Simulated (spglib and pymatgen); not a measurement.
**LaBi₃ in Pm-3m**

Space group Pm-3m (No. 221); a = b = c = 5.0118 Å, α = β = γ = 90.00°

| atom | site | symmetry | x | y | z |
|---|---|---|---|---|---|
| La | 1a | m-3m | 0.0000 | 0.0000 | 0.0000 |
| Bi | 3c | 4/mm.m | 0.0000 | 0.5000 | 0.5000 |

### Question
What layers does a cut along (110) meet, and what is the surface unit cell?

### Answer
Surface mesh 5.012 Å × 7.088 Å, angle 90.0°, area 35.52 Å². The stacking repeats (up to a lateral shift) every 3.544 Å. Layers (atoms within 0.1 Å grouped), per mesh:

```json
[
 {"layer": "1", "height (Å)": "0.00", "atoms": "Bi2", "gap to next (Å)": "1.77"},
 {"layer": "2", "height (Å)": "1.77", "atoms": "Bi La", "gap to next (Å)": "1.77"}
]
```

The structure is the DFT-relaxed one (GGA, GGA+U or r2SCAN) of Materials Project entry mp-867248. (spglib and pymatgen; tolerance 0.01 Å.)
